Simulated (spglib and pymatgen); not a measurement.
Simulated powder pattern, Cu Kα1, λ = 1.54056 Å (kinematic, ideal powder, no thermal factors, no anomalous dispersion; the 14 strongest lines at most, above 1 %, up to 2θ = 90°):

```tsv
2θ (°)	I/Imax (%)
15.10	100
23.80	67
24.15	63
32.23	88
32.36	84
32.50	88
35.89	72
44.94	18
45.04	20
45.14	18
52.64	19
57.46	26
57.72	26
57.97	26
```

**Question.** To which candidate does the pattern belong?
A. RbLiH4N2, Pnma (No. 62), a = 7.8823 Å, b = 3.8783 Å, c = 11.7257 Å, α = β = γ = 90.00°
B. LiBH7N, Pnma (No. 62), a = 5.9984 Å, b = 4.5114 Å, c = 14.7056 Å, α = β = γ = 90.00°
C. LiTeH12N4, P-1 (No. 2), a = 6.8585 Å, b = 7.3560 Å, c = 8.6477 Å, α = 76.64°, β = 66.71°, γ = 86.90°

**Answer.** A, RbLiH4N2, Pnma (No. 62), a = 7.8823 Å, b = 3.8783 Å, c = 11.7257 Å, α = β = γ = 90.00°

Other candidates: LiTeH12N4, DFT-relaxed, Materials Project mp-773582; LiBH7N, DFT-relaxed, Materials Project mp-1203555.

Structure: Materials Project mp-510073, relaxed with DFT. Analysis: spglib and pymatgen, 0.01 Å.
